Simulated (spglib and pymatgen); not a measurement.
# La(GeRh)₂ in I4/mmm

Space group I4/mmm (No. 139); a = b = 4.1943 Å, c = 10.6072 Å, α = β = γ = 90.00°

```tsv
atom	site	symmetry	x	y	z
La	2a	4/mmm	0.0000	0.0000	0.0000
Ge	4e	4mm	0.0000	0.0000	0.3721
Rh	4d	-4m2	0.0000	0.5000	0.2500
```

Task: Do the factor-group analysis of the Γ-point phonons.

Result: Point group 4/mmm, 5 atoms in the primitive cell, 15 modes. Γ = A1g + B1g + 2Eg + 3A2u + 3Eu. Acoustic: A2u + Eu. IR active: 2A2u + 2Eu. Raman active: A1g + B1g + 2Eg. Silent: none. (Labels as in phonopy's character tables, standard setting.)

The structure is the DFT-relaxed one (GGA, GGA+U or r2SCAN) of Materials Project entry mp-4562. Worked out with spglib and pymatgen to 0.01 Å.
